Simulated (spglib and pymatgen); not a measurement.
```cif
data_CaNi5
_chemical_formula_sum 'Ca1 Ni5'
_space_group_name_H-M_alt 'P6/mmm'
_space_group_IT_number 191
_space_group_name_Hall '-P 6 2'
_cell_length_a 4.87494
_cell_length_b 4.87494
_cell_length_c 3.89507
_cell_angle_alpha 90.000
_cell_angle_beta 90.000
_cell_angle_gamma 120.000
loop_
_atom_site_label
_atom_site_type_symbol
_atom_site_symmetry_multiplicity
_atom_site_Wyckoff_symbol
_atom_site_fract_x
_atom_site_fract_y
_atom_site_fract_z
_atom_site_occupancy
Ca1 Ca 1 a 0.00000 0.00000 0.00000 1
Ni1 Ni 3 g 0.50000 0.50000 0.50000 1
Ni2 Ni 2 c 0.33333 0.66667 0.00000 1
```

Task: Do the factor-group analysis of the Γ-point phonons.

Result: Point group 6/mmm, 6 atoms in the primitive cell, 18 modes. Γ = B1g + E2g + 3A2u + B1u + B2u + 4E1u + E2u. Acoustic: A2u + E1u. IR active: 2A2u + 3E1u. Raman active: E2g. Silent: B1g + B1u + B2u + E2u. (Labels as in phonopy's character tables, standard setting.)

Structure: Materials Project mp-774, relaxed with DFT. (spglib and pymatgen; tolerance 0.01 Å.)
